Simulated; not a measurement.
**AlP in Fm-3m**

Space group Fm-3m (No. 225); a = 5.031 Å, b = 5.031 Å, c = 5.031 Å, α = 90.00°, β = 90.00°, γ = 90.00°

| atom | site | symmetry | x | y | z |
|---|---|---|---|---|---|
| Al | 4a | m-3m | 0.0000 | 0.0000 | 0.0000 |
| P | 4b | m-3m | 0.5000 | 0.5000 | 0.5000 |

### Question
Decompose the zone-centre vibrations into irreducible representations and say which are IR or Raman active.

### Answer
Point group m-3m, 2 atoms in the primitive cell, 6 modes. Γ = 2T1u. Acoustic: T1u. IR active: T1u. Raman active: none. Silent: none. (Labels as in phonopy's character tables, standard setting.)

Cell and atoms are relaxed ones (PBEsol, not spin-polarised, no dispersion term). The cell is a decorated prototype, which may or may not be a known phase. Worked out with spglib and pymatgen to 0.01 Å.
